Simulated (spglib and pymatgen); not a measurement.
```yaml
crystal:
  lattice:
    - [1.76684, 1.02009, 13.91127]
    - [-1.76684, 1.02009, 13.91127]
    - [0.00000, -2.04018, 13.91127]
  atoms:
    - { symbol: Hg, position: [0.00000, 0.00000, 0.00000] }
    - { symbol: Pb, position: [0.60312, 0.60312, 0.60312] }
    - { symbol: Pb, position: [0.39688, 0.39688, 0.39688] }
    - { symbol: Pb, position: [0.20084, 0.20084, 0.20084] }
    - { symbol: Pb, position: [0.79916, 0.79916, 0.79916] }
```

Compute the reciprocal basis b1, b2, b3 (a_i·b_j = 2π δ_ij).

rows in 1/Å:
```
 1.7781   1.0266   0.1506
-1.7781   1.0266   0.1506
 0.0000  -2.0532   0.1506
```

Zone volume 1.649 Å⁻³.

Reduce the Γ-centred 11×11×11 Monkhorst–Pack mesh by symmetry and time reversal: how many points are left?

146 of 1331.

Structure: Materials Project mp-1224108, relaxed with DFT. (spglib and pymatgen; tolerance 0.01 Å.)
